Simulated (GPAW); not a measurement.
Whose spectrum is this?

Method: GPAW, LDA, RPA, without spin-orbit coupling, line width 0.15 eV (Lorentzian); metals get a typed carrier damping. The response is along the first axis of the cell.

E (eV), Im ε and a bar:
```
     0.50      33.89 #############################
     0.75      35.20 ##############################
     1.00      30.69 ##########################
     1.25      19.98 ################
     1.50      14.81 ###########
     1.75      11.63 ########
     2.00      11.57 ########
     2.25      10.72 #######
     2.50       9.60 ######
     2.75       9.92 ######
     3.00       9.55 ######
     3.25       8.90 #####
     3.50       9.00 #####
     3.75       9.14 #####
     4.00       8.64 #####
     4.25       8.14 #####
     4.50       7.20 ####
     4.75       6.43 ###
     5.00       5.62 ##
     5.25       5.15 ##
     5.50       4.28 #
     5.75       3.65 
     6.00       3.36 
     6.25       3.48 
     6.50       3.93 #
     6.75       4.60 #
     7.00       5.06 ##
     7.25       5.84 ##
     7.50       5.65 ##
     7.75       5.31 ##
     8.00       4.56 #
     8.25       4.23 #
     8.50       4.02 #
     8.75       3.53
```

Question: All candidates were run at this level. Which one is shown?
A. BaTiO3 (P4mm)
B. CdTe (F-43m)
C. TiO2 (P4_2/mnm)
D. TiTe2 (P-3m1)

Answer: D. TiTe2 (P-3m1): a metal, with a Drude term, main peak of the conductivity above 1 eV at 7.34 eV. The others: TiO2 (P4_2/mnm), ε∞ = 6.82 along the first axis, strongest peak along the first axis at 3.76 eV; BaTiO3 (P4mm), ε∞ = 6.18 along the first axis, strongest peak along the first axis at 4.05 eV; CdTe (F-43m), ε∞ = 11.14 along the first axis, strongest peak along the first axis at 4.29 eV.

Wall times in the study that this comes from, which may hold more runs than are used here (GPAW, LDA), on shared hosts:

| run | formula | atoms | k-mesh | cutoff | local-field cutoff | hardware | runs | wall time |
| --- | --- | --- | --- | --- | --- | --- | --- | --- |
| SCF | TiTe2 | 3 | 9×9×4 | 450 eV | – | 1 thread of Arm Neoverse V1 | 1 | 21 s |
| states at fixed density | TiTe2 | 3 | 16×16×8 | 450 eV | – | 1 thread of Arm Neoverse V1 | 1 | 7.1 min |
| dielectric function | TiTe2 | 3 | 16×16×8 | 450 eV | 50 eV | 1 thread of Arm Neoverse V1 | 1 | 62 s |
| SCF | TiO2 | 6 | 5×5×8 | 500 eV | – | 1 thread of Arm Neoverse V1 | 1 | 50 s |
| states at fixed density | TiO2 | 6 | 7×7×10 | 500 eV | – | 1 thread of Arm Neoverse V1 | 1 | 6.2 min |
| dielectric function | TiO2 | 6 | 7×7×10 | 500 eV | 50 eV | 1 thread of Arm Neoverse V1 | 1 | 44 s |
| SCF | BaTiO3 | 5 | 6×6×6 | 500 eV | – | 1 thread of Arm Neoverse V2 | 1 | 31 s |
| states at fixed density | BaTiO3 | 5 | 8×8×8 | 500 eV | – | 1 thread of Arm Neoverse V2 | 1 | 4.3 min |
| dielectric function | BaTiO3 | 5 | 8×8×8 | 500 eV | 50 eV | 1 thread of Arm Neoverse V2 | 1 | 30 s |
| SCF | CdTe | 2 | 6×6×6 | 500 eV | – | 1 thread of Arm Neoverse V1 | 6 | 6.8 to 13 s each |
| states at fixed density | CdTe | 2 | 9×9×9 | 500 eV | – | 1 thread of Arm Neoverse V1 | 6 | 74 s to 2.7 min each |
| dielectric function | CdTe | 2 | 9×9×9 | 500 eV | 50 eV | 1 thread of Arm Neoverse V1 | 1 | 9.5 s |

Each time is that of one step. Some steps read the files of earlier runs, which need not all be listed here.

[Logs are printed without paths, hosts, clocks, repeated set-up lines and the standing remarks that a program may print on its own settings, such as how far it seeks lower states.]
